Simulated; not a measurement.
Job for the program: R-CCSD(T)/aug-cc-pVDZ on AsH3 (SMILES [AsH3]). The run froze 14 orbitals, filled d shells among them.

Input for the program:
```yaml
crystal:
  periodic: [false, false, false]
  atoms:
    - {symbol: As, position_ang: [-0.33782335, -0.14148633, -0.37311706]}
    - {symbol: H, position_ang: [0.04429564, 0.01413480, -1.84203338]}
    - {symbol: H, position_ang: [0.72880487, -1.20703605, -0.14915932]}
    - {symbol: H, position_ang: [0.60853676, 0.97518613, 0.05119282]}
basis:
  gaussian:
    orbitals: aug-cc-pVDZ
magnetization: {spin_polarized: false}
correlation: {method: ccsd_t, electrons: outside_noble_gas}
scf: {lower_state_search: off}
```

Task: Give the final energy of this run.

Result: -2236.0640 hartree (reference determinant -2235.9002, T1 diagnostic 0.012).
